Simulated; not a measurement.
# 2H-TaOS monolayer in a perpendicular field, part 2 of 2

Aim: how the 2H-TaOS monolayer screens a field along its normal, and what the field does to its bands. A positive field points along +c.

Plane-wave DFT, PBE-D3(BJ), built-in PAW.

So far. Step 2 (Relaxation): The lattice constant a goes from 3.182 to 3.134 Å.

**3. Atoms held, field 0**

A sawtooth potential applies the field, turning back in the middle of the vacuum. With the dipole correction the typed value is the field outside the slab. The induced dipole is small, so the SCF threshold is tight.

The cell differs from the one that the last finished run ended in (c 37.168 → 20.740 Å).

input.yaml reads:

```yaml
crystal:
  lattice:
    - [3.1341060585, 0.0, 0.0]
    - [-1.5670530293, 2.7142154649, 0.0]
    - [0.0, 0.0, 20.7397667796]
  atoms:
    - { symbol: S, position: [0.3333333333, 0.6666666667, 0.4339489492], spin: 0.02 }
    - { symbol: Ta, position: [0.0, 0.0, 0.514246959], spin: 0.18 }
    - { symbol: O, position: [0.3333333333, 0.6666666667, 0.5660510508], spin: 0.06 }
magnetization:
  spin_polarized: true
kpoints:
  mp_grid: { grid: [18, 18, 1] }
  band_path:
    path: [[0, 0, 0], [0.5, 0, 0], [0.33333333, 0.33333333, 0], [0, 0, 0]]
    npoints: 16
hamiltonian:
  xc: pbe
  dispersion: d3bj
scf:
  occupations: { method: fermi_dirac, width: 0.02585 }
  convergence: { dr2_threshold: 1.0e-10 }
efield:
  axis: 3
  dipole_correction: true
  ramp_position: 0.97
  ramp_width: 0.06
  amplitude: 0
output:
  dos: { projected: true, e_range: [-6, 5] }
  write_potential: true
  write_density: true
  volumetric_format: npy
  elf: true
```

Launch:

```sh
$ dft run input.yaml --threads 2 --pin off --max-ram 3072MiB --backend cpu --events-out ev --progress --plain --runs-dir out
```

Numbers of over 12 decimals in the logs are rounded to 6 here.

What it wrote:

```text
[...]
Crystal: 3 atoms, lattice volume = 176.426 Å³
Basis set: ecut = 420 eV, 3441 PW (Γ)
Bands: 17, of which v1, the nominal top of the filled ones, is band 13 counted from 1 (12 counted from 0)
Symmetry: 6 space group operations
k-points: 37 of 324 (time reversal used)
[...]
Starting moments: Σ|m| = 0.26 μB on 3 of 3 sites
[...]
SCF iter   1: F=—  HF=-11401.546031 eV  |F-HF|=—  |Δ(HF+E_count)|=         —  Δρ=1.85e-2 (↑1.75e-2 ↓1.85e-2)  dr2=2.71e0  dr2_m=3.57e-3  M=0.106 μB ∫|m|=0.107 μB  β_m=0.51  ethr=3.10e-3  p=0.000 e·Å  D=1.92e-7 V/Å  ΔV_dip=-0.00 eV  dr2_dipole=8.89e-4  V_vac-E_F(+/−)=6.11/6.11 eV  ⟨swp⟩=10.2  Hψ=9462  notcnv=0
[...]
efield: sawtooth ramp at fractional position 0.9700 (set: `efield.ramp_position`, or a place that a band, a saddle search or an elastic batch's reference lends), width 0.0600; the density the first Hamiltonian is built on has a dipole p = 0.000 e·Å; the dipole correction subtracts the counter field D = 1.92e-7 V/Å, which shifts the + side's vacuum level by -0.00 eV against the − side's; the planar-averaged density in the ramp window peaks in size at 2.1e-6 e/Å³
[...]
SCF iter   2: F=—  HF=-11403.173737 eV  |F-HF|=—  |Δ(HF+E_count)|=    1.63e0  Δρ=1.01e-2 (↑9.79e-3 ↓1.01e-2)  dr2=7.81e-1  dr2_m=8.09e-4  M=0.118 μB ∫|m|=0.119 μB  β_m=0.46  ethr=3.10e-3  p=-0.005 e·Å  D=-5.15e-3 V/Å  ΔV_dip=0.11 eV  dr2_dipole=4.34e-4  V_vac-E_F(+/−)=5.68/5.58 eV  ⟨swp⟩=2.2  Hψ=2815  notcnv=0  defer=13
density mixer auto → msr1: a metal under ldos (density of states about μ 0.97 of a free-electron gas's, 12 screened modes)
SCF iter   3: F=—  HF=-11404.710421 eV  |F-HF|=—  |Δ(HF+E_count)|=    1.54e0  Δρ=5.01e-3 (↑4.66e-3 ↓5.01e-3)  dr2=8.74e-2  dr2_m=5.27e-4  M=0.175 μB ∫|m|=0.176 μB  β_m=0.63  ethr=3.10e-3  p=0.003 e·Å  D=2.61e-3 V/Å  ΔV_dip=-0.05 eV  dr2_dipole=4.33e-4  V_vac-E_F(+/−)=5.41/5.47 eV  ⟨swp⟩=2.9  Hψ=2401  notcnv=0  defer=13
[...]
SCF iter  14: F=-11404.809187 eV  HF=-11404.809187 eV  |F-HF|=1.27e-11  |Δ(HF+E_count)|=  3.40e-10  Δρ=4.70e-8 (↑4.70e-8 ↓4.50e-8)  dr2=1.39e-11  dr2_m=1.57e-12  M=0.629 μB ∫|m|=0.638 μB  ethr=1.00e-12  p=-0.006 e·Å  D=-5.83e-3 V/Å  ΔV_dip=0.12 eV  dr2_dipole=1.98e-12  V_vac-E_F(+/−)=5.81/5.69 eV  ⟨swp⟩=3.3  Hψ=4688  notcnv=0
SCF 1 converged in 14 iterations: F = -11404.809187 eV  dr2 = 1.39e-11
[...]
NSCF: frozen V_eff on 49 k-points
efield: sawtooth ramp at fractional position 0.9700 (kept from the solve that this one continues, or follows in the run), width 0.0600; the density the first Hamiltonian is built on has a dipole p = -0.006 e·Å; the dipole correction subtracts the counter field D = -5.83e-3 V/Å, which shifts the + side's vacuum level by +0.12 eV against the − side's; the planar-averaged density in the ramp window peaks in size at 1.8e-6 e/Å³
SCF converged after 14 iterations
Magnetization: 0.6289 μB (12.8145 up, 12.1855 down)
Absolute magnetization: 0.6378 μB (∫|ρ↑−ρ↓|, with the PAW one-centre terms)
[...]
Per-site moments (μB) at R_I (Å): [(0.017248, 1.014418), (0.193923, 0.868070), (0.068012, 0.868070)]
Free energy (F): -11404.809187 eV
[...]
Internal energy: -11404.804384 eV  (E = F + TS)
E sigma→0 (E₀):  -11404.806786 eV
Entropy (-TS):   -0.004803 eV (-1.601 meV/atom)
Fermi energy:    -1.351379 eV
Dipole field:    D = -0.005823 V/Å  (p = -0.005678 e·Å, saw-weighted, corrected)
Work function:   Φ+ = 5.8142 eV   Φ− = 5.6934 eV
Levels:          The Fermi level and band energies are counted from a zero that moves with the ramp; work functions are not
[...]
--- Band table (eV; the first three rows and the last of 74) ---
  k-point 0 ↑: bands = [... 9 lower, -4.0739, -2.7253, -2.7253, -0.2709, 2.0433, 2.0433, 2.1424, 2.1885]
  k-point 1 ↑: bands = [... 9 lower, -4.0444, -2.8797, -2.7696, -0.3164, 1.8832, 1.9921, 2.0485, 2.3162]
  k-point 2 ↑: bands = [... 9 lower, -4.0175, -3.2356, -2.8814, -0.5160, 1.7519, 1.9289, 1.9727, 2.5936]
  k-point 36 ↓: bands = [... 9 lower, -5.8004, -4.9279, -3.5371, -0.9921, 1.3739, 3.0052, 4.0574, 4.1943]
```

Wall time 21 s (2 threads of Arm Neoverse V2, shared host); peak memory 0.57 GiB; 41 s of CPU time.

In the SCF lines HF is the Harris–Foulkes energy and dr2 the Hartree energy of the density residual, in eV; the loop may stop once dr2 is under the threshold and the program's other checks hold. Hψ counts applications of the Hamiltonian.

Numbers from this step:

```yaml
energy_at_zero_smearing: -11404.8068 eV
total_moment: 0.6289 μB
site_moments: 0.01725, 0.1939, 0.06801 μB
work_function_upper_face: 5.814 eV
work_function_lower_face: 5.693 eV
dipole_along_the_normal: -0.005678 e·Å
step_between_the_vacuum_levels: 0.1207 eV
```

Running mean over a fixed 2.7 Å (it still follows the layers) of the planar mean; the ramp of the sawtooth is left out. The electron's electrostatic potential energy less the Fermi level by z:

```csv
z (Å),electron's electrostatic potential energy less the Fermi level (eV)
2.88,5.69
3.31,5.69
3.74,5.69
4.03,5.69
4.46,5.69
4.90,5.69
5.33,5.69
5.76,5.68
6.05,5.66
6.48,5.54
6.91,5.07
7.35,3.59
7.78,1.47
8.21,-0.616
8.50,-1.84
8.93,-4.31
9.36,-7.83
9.79,-10.6
10.23,-11.5
10.51,-11.5
10.95,-10.6
11.38,-8.88
11.81,-5.95
12.24,-2.12
12.53,0.111
12.96,2.84
13.39,4.81
13.83,5.63
14.26,5.77
14.69,5.81
14.98,5.81
15.41,5.81
15.84,5.81
16.27,5.81
16.71,5.81
17.00,5.81
17.43,5.81
17.86,5.81
```

The density of states has structure finer than the step of the table below, so its rows give means over 0.25 eV, whole bins alone (the curve runs from -6 to 1.99 eV). Peaks (eV: height): total -5.940: 3.65, -5.750: 4.68, -5.420: 3.57, -4.900: 7.43, -2.140: 8.12, -1.810: 4.03, -0.460: 4.02; up -5.120: 2.55, -4.980: 4.01, -4.900: 5.48, -3.660: 2.11, -2.140: 4.61, -1.810: 2.40, -0.460: 4.02; down -5.940: 3.65, -5.750: 2.59, -5.010: 2.07, -4.810: 4.48, -2.060: 4.42, -1.730: 2.25, 0.040: 2.34.

Density of states against energy, zero at the Fermi level; means over each step; values in states/eV a cell:

```csv
energy (eV),total,up,down
-5.75,2.23,1.31,0.925
-5.50,2.84,1.43,1.41
-5.25,2.96,1.47,1.50
-5.00,4.58,2.93,1.64
-4.75,4.01,1.24,2.77
-4.50,1.38,0.658,0.724
-4.25,1.91,1.00,0.914
-4.00,1.55,0.664,0.885
-3.75,0.877,0.499,0.378
-3.50,0.985,0.486,0.499
-3.25,0.855,0.418,0.437
-3.00,0.910,0.469,0.441
-2.75,1.37,0.743,0.623
-2.50,1.31,0.652,0.660
-2.25,3.89,2.36,1.53
-2.00,4.21,1.79,2.42
-1.75,3.10,1.43,1.67
-1.50,0.992,0.391,0.601
-1.25,0.210,0.00270,0.207
-1.00,0,0,0
-0.75,0.0542,0.0542,0
-0.50,2.07,2.07,0
-0.25,1.05,1.04,0.00708
0.00,1.97,0.237,1.74
0.25,1.45,0.189,1.26
0.50,0.410,0.163,0.247
0.75,0.345,0.153,0.193
1.00,0.300,0.135,0.166
1.25,0.154,0,0.154
1.50,0.117,0,0.117
1.75,0,0,0
```

Projected DOS per atom over height of the atomic layer and energy from the Fermi level. Layers: S Ta O from below.

Values in states/eV, 22 rows by 3 columns, each cell a mean:
```
0.00 0.00 0.00
0.01 0.07 0.03
0.02 0.14 0.06
0.03 0.23 0.08
0.08 0.67 0.13
0.12 1.32 0.29
0.17 1.24 0.28
0.02 0.24 0.08
0.02 0.02 0.00
0.46 0.35 0.03
2.05 0.75 0.30
2.79 0.56 1.03
0.89 0.25 0.32
0.62 0.21 0.19
0.53 0.17 0.15
0.50 0.14 0.22
0.64 0.15 0.70
0.53 0.18 0.87
0.55 0.78 2.38
0.65 0.93 2.13
0.69 0.82 1.36
0.46 0.71 1.03
```
Columns: height of the atomic layer (Å) from 9 to 11.7 (not evenly spaced); rows upwards: energy from the Fermi level (eV) from -5.96 to 1.96.

Projected DOS per atom, spin up over height of the atomic layer and energy from the Fermi level. Layers: S Ta O from below.

Ten even steps from '0' (0.00 states/eV) to '9' (1.46 states/eV), each cell a mean:
```
000
000
000
000
000
010
181
010
000
100
620
923
301
200
100
100
101
203
115
239
224
112
```
Columns: height of the atomic layer (Å) from 9 to 11.7 (not evenly spaced); rows upwards: energy from the Fermi level (eV) from -5.96 to 1.96.

Projected DOS per atom, spin down over height of the atomic layer and energy from the Fermi level. Layers: S Ta O from below.

Ten even steps from '_' (0.00 states/eV) to '@' (1.54 states/eV), each cell a mean:
```
______
______
______
______
__--__
__##..
______
______
______
::..__
##::..
%%..--
::__..
..____
..____
..____
::__::
..__::
::--@@
::::++
::::==
..::==
```
Columns: height of the atomic layer (Å) from 9 to 11.7 (not evenly spaced); rows upwards: energy from the Fermi level (eV) from -5.96 to 1.96.

Deep bands are left out, so band numbers here count from the lowest band kept and differ from the log's. Electronic bands along the path, in eV, zero at the Fermi level; # counts the bands kept:

```csv
point,up #5,up #6,up #7,up #8,down #4,down #5,down #6,down #7
Γ,-1.37,-1.37,1.08,3.39,-2.65,-1.21,-1.21,1.55
halfway,-2.18,-1.79,-0.18,2.90,-3.52,-2.12,-1.66,0.31
M,-2.12,-1.74,-0.57,3.35,-4.64,-2.05,-1.67,-0.04
halfway,-2.94,-2.16,-0.31,2.82,-4.24,-2.82,-2.08,0.23
K,-3.67,-2.26,-0.24,2.31,-4.45,-3.58,-2.19,0.36
halfway,-2.58,-1.87,-0.31,2.86,-3.55,-2.48,-1.78,0.19
Γ,-1.37,-1.37,1.08,3.39,-2.65,-1.21,-1.21,1.55
```

Spin density in the ca plane at fractional y = 0.667, with atoms of S and O within 0.2 Å of it.

Ten even steps from '0' (-0.54 × 1e-2 e/Å³) to '9' (8.22 × 1e-2 e/Å³), each cell a mean:
```
00000000000000000014883110000000000000000000
00000000000000000014983110000000000000000000
00000000000000011013652110000000000000000000
00000000000000011001211221000000000000000000
00000000000000000000004883100000000000000000
00000000000000000000004993100000000000000000
00000000000000011001111331000000000000000000
00000000000000011013541110000000000000000000
```
Columns run along c (16.0 Å, from fractional 0.15 to 0.93 of the cell), rows up along a (3.1 Å). Atoms in or near the plane, at fractional coordinates: S at (0.43, 0.33), O at (0.57, 0.33).

ELF in the ca plane at fractional y = 0.667, with atoms of S and O within 0.2 Å of it. It is the smooth field of the valence electrons, not physical close to the nuclei.

Ten even steps from '0' (0.00) to '9' (0.94), each cell a mean:
```
00000000000000000123331233111000000000000000
00000000000000000012221243100000000000000000
00000000000000013577774211245320000000000000
00000000000000258998887313788752000000000000
00000000000001479994267325757874100000000000
00000000000001479993157325757974100000000000
00000000000001368998787314788853100000000000
00000000000000024678875211355421000000000000
```
Columns run along c (16.0 Å, from fractional 0.09 to 0.86 of the cell), rows up along a (3.1 Å). Atoms in or near the plane, at fractional coordinates: S at (0.43, 0.33), O at (0.57, 0.33).

Valence density in the ca plane at fractional y = 0.667, with atoms of S and O within 0.2 Å of it. It is the smooth field of the valence electrons, not physical close to the nuclei.

Values in e/Å³, 5 rows by 16 columns, each cell a mean:
```
0.0 0.0 0.0 0.0 0.0 0.1 0.3 0.7 0.2 0.0 0.0 0.0 0.0 0.0 0.0 0.0
0.0 0.0 0.0 0.0 0.0 0.3 0.5 0.5 0.4 0.1 0.0 0.0 0.0 0.0 0.0 0.0
0.0 0.0 0.0 0.0 0.1 0.9 0.9 0.4 3.0 0.7 0.0 0.0 0.0 0.0 0.0 0.0
0.0 0.0 0.0 0.0 0.2 0.9 0.9 0.4 4.3 1.0 0.0 0.0 0.0 0.0 0.0 0.0
0.0 0.0 0.0 0.0 0.1 0.6 0.6 0.4 0.8 0.2 0.0 0.0 0.0 0.0 0.0 0.0
```
Columns run along c (16.0 Å, from fractional 0.15 to 0.93 of the cell), rows up along a (3.1 Å). Atoms in or near the plane, at fractional coordinates: S at (0.43, 0.33), O at (0.57, 0.33).

The work function of the upper face is 5.81 eV.

**4. Single point, field 0.1 V/Å**

input.yaml, as its differences from that of step 3:

```diff
@@ -27,5 +27,4 @@
   ramp_width: 0.06
-  amplitude: 0
+  amplitude: 0.1
 output:
-  dos: { projected: true, e_range: [-6, 5] }
   write_potential: true
@@ -33,2 +32 @@
   volumetric_format: npy
-  elf: true
```

What it wrote:

```text
[...]
Crystal: 3 atoms, lattice volume = 176.426 Å³
Basis set: ecut = 420 eV, 3441 PW (Γ)
Bands: 17, of which v1, the nominal top of the filled ones, is band 13 counted from 1 (12 counted from 0)
Symmetry: 6 space group operations
k-points: 37 of 324 (time reversal used)
[...]
Starting moments: Σ|m| = 0.26 μB on 3 of 3 sites
[...]
k-point 0 ↑: bands = [... 9 lower, -4.0984, -2.7466, -2.7466, -0.2878, 2.0230, 2.0230, 2.1389, 2.1702]
  k-point 1 ↑: bands = [... 9 lower, -4.0690, -2.9011, -2.7911, -0.3332, 1.8681, 1.9720, 2.0322, 2.2976]
  k-point 2 ↑: bands = [... 9 lower, -4.0419, -3.2577, -2.9033, -0.5324, 1.7324, 1.9089, 1.9598, 2.5751]
  k-point 36 ↓: bands = [... 9 lower, -5.8208, -4.9478, -3.5599, -1.0108, 1.3590, 2.9780, 4.0406, 4.1708]
[key lines of the parts left out:]
SCF converged after 14 iterations
Magnetization: 0.6288 μB (12.8144 up, 12.1856 down)
Free energy (F): -11404.809616 eV
Fermi energy:    -1.366980 eV
Dipole field:    D = 0.014624 V/Å  (p = 0.014258 e·Å, saw-weighted, corrected)
```

Run time: 20 s. Hardware: 2 threads; peak memory 0.57 GiB.

The dipole is 0.0143 e·Å, 0.0199 e·Å from its value without field.

**5. Atoms held, field -0.1 V/Å**

input.yaml, as its differences from that of step 4:

```diff
@@ -27,3 +27,3 @@
   ramp_width: 0.06
-  amplitude: 0.1
+  amplitude: -0.1
 output:
```

What it wrote:

```text
[...]
Crystal: 3 atoms, lattice volume = 176.426 Å³
Basis set: ecut = 420 eV, 3441 PW (Γ)
Bands: 17, of which v1, the nominal top of the filled ones, is band 13 counted from 1 (12 counted from 0)
Symmetry: 6 space group operations
k-points: 37 of 324 (time reversal used)
[...]
Starting moments: Σ|m| = 0.26 μB on 3 of 3 sites
[...]
k-point 0 ↑: bands = [... 9 lower, -4.0501, -2.7046, -2.7046, -0.2549, 2.0630, 2.0630, 2.1430, 2.2063]
  k-point 1 ↑: bands = [... 9 lower, -4.0204, -2.8590, -2.7488, -0.3003, 1.8959, 2.0115, 2.0643, 2.3342]
  k-point 2 ↑: bands = [... 9 lower, -3.9937, -3.2142, -2.8601, -0.5002, 1.7696, 1.9482, 1.9843, 2.6116]
  k-point 36 ↓: bands = [... 9 lower, -5.7805, -4.9084, -3.5148, -0.9740, 1.3881, 3.0317, 4.0735, 4.2172]
[key lines of the parts left out:]
SCF converged after 14 iterations
Magnetization: 0.6291 μB (12.8145 up, 12.1855 down)
Free energy (F): -11404.810751 eV
Fermi energy:    -1.336353 eV
Dipole field:    D = -0.026259 V/Å  (p = -0.025602 e·Å, saw-weighted, corrected)
```

Elapsed: 20 s, on 2 threads; peak memory 0.57 GiB.

The dipole is -0.0256 e·Å, -0.0199 e·Å from its value without field.

**6. Response, atoms held**

This step: plane-wave DFT, PBE-D3(BJ), built-in PAW; response to a field along the normal, atoms held.

The dipoles give the slope, and the difference of two potentials shows where the field is screened.

This step gave:

```
equivalent conductor thickness p/(ε₀AE) : 4.240 Å
distance between the outer atoms        : 2.740 Å
```

The dipole of the cell by applied field:

```csv
applied field (V/Å),dipole of the cell (e·Å)
-0.1000,-0.0256
0.0000,-0.00568
0.1000,0.0143
```

The total moment stays at 0.629 μB for applied field from -0.1 to 0.1 V/Å.

Local field over the applied field, running mean. From the potentials at -0.1 and 0.1 V/Å; running mean over 2.5 Å. Table of local field over applied field by z:

```csv
z (Å),local field over applied field
4.03,1.000
4.46,0.999
4.90,0.998
5.33,0.995
5.76,0.985
6.19,0.962
6.63,0.910
7.06,0.812
7.49,0.676
7.92,0.523
8.35,0.362
8.79,0.218
9.22,0.122
9.65,0.0741
10.08,0.0574
10.66,0.0896
11.09,0.159
11.52,0.261
11.95,0.389
12.39,0.539
12.82,0.689
13.25,0.817
13.68,0.914
14.11,0.966
14.55,0.988
14.98,0.996
15.41,0.999
15.84,1.000
16.27,1.000
16.71,1.000
```

Electrons, planar mean, per unit field. Induced electron density against z:

z (Å), induced electron density (e/Å³ per V/Å) and a bar from the least value:
```
      4.5    0.00000 ###############
      5.0    0.00001 ###############
      5.5    0.00003 ###############
      6.0    0.00011 ###############
      6.5    0.00034 ################
      7.0    0.00096 ###################
      7.5    0.00233 ########################
      8.0    0.00371 ##############################
      8.5    0.00213 #######################
      9.0    0.00115 ###################
      9.5    0.00052 #################
     10.0   -0.00140 #########
     10.5    0.00023 ################
     11.0    0.00018 ###############
     11.5   -0.00214 ######
     12.0   -0.00214 ######
     12.5   -0.00353 
     13.0   -0.00174 #######
     13.5   -0.00061 ############
     14.0   -0.00019 ##############
     14.5   -0.00005 ##############
     15.0   -0.00001 ###############
     15.5    0.00000 ###############
     16.0    0.00000 ###############
     16.5    0.00000 ###############
```

By hand: between -0.1 and 0.1 V/Å the dipole changes by 0.03986 e·Å, a slope of 0.1993 e·Å²/V. A perfect conductor of thickness t has p = ε₀AEt, so t = 180.95 × 0.1993 / 8.507 = 4.24 Å (e/ε₀ = 180.95 V·Å, A in Å²).

The induced dipole is that of a conductor 4.24 Å thick.

**7. Summary of results**

```json
{
  "gap without field": "none",
  "work function, upper face": "5.81 eV",
  "step between the vacuum levels": "0.121 eV",
  "equivalent conductor thickness, atoms held": "4.24 Å"
}
```

**Reading.** The induced dipole equals that of a perfect conductor 4.24 Å thick, while the outer atoms lie 2.74 Å apart. The two faces differ: the vacuum level above lies 0.12 eV higher than the one below. There is no gap over 0.03 eV, with or without the field. For an open d or f shell that can be the fault of a semilocal functional without a Hubbard term. The magnetic order is the one reached from the typed start; other orders were not compared. Spin-orbit coupling is left out, which matters for the bands of elements this heavy.

[Logs are printed without paths, hosts, clocks, repeated set-up lines and the standing remarks that a program may print on its own settings, such as how far it seeks lower states.]

[Hosts, paths, dates, database ids (printed as entryN), source tags and the programs' standing remarks are cut or masked in the printed files.]

[Maps of the electrostatic potential energy from the program leave out the sawtooth potential of an applied field or a dipole correction, so their vacuum need not be flat; planar profiles and work functions include it.]
